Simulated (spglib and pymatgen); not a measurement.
Rb in P6₃/mmc

```cif
data_Rb2
_chemical_formula_sum 'Rb2'
_space_group_name_H-M_alt 'P63/mmc'
_space_group_IT_number 194
_space_group_name_Hall '-P 6c 2c'
_cell_length_a 5.08821
_cell_length_b 5.08821
_cell_length_c 8.44206
_cell_angle_alpha 90.000
_cell_angle_beta 90.000
_cell_angle_gamma 120.000
loop_
_atom_site_label
_atom_site_type_symbol
_atom_site_symmetry_multiplicity
_atom_site_Wyckoff_symbol
_atom_site_fract_x
_atom_site_fract_y
_atom_site_fract_z
_atom_site_occupancy
Rb1 Rb 2 c 0.33333 0.66667 0.25000 1
```

**Question.** What layers does a cut along (001) meet, and what is the surface unit cell?

**Answer.** Surface mesh 5.088 Å × 5.088 Å, angle 120.0°, area 22.42 Å². The stacking repeats (up to a lateral shift) every 8.442 Å. Layers (atoms within 0.1 Å grouped), per mesh:

```json
[
 {"layer": "1", "height (Å)": "0.00", "atoms": "Rb", "gap to next (Å)": "4.22"},
 {"layer": "2", "height (Å)": "4.22", "atoms": "Rb", "gap to next (Å)": "4.22"}
]
```

The structure is the DFT-relaxed one (GGA, GGA+U or r2SCAN) of Materials Project entry mp-975129. (spglib and pymatgen; tolerance 0.01 Å.)
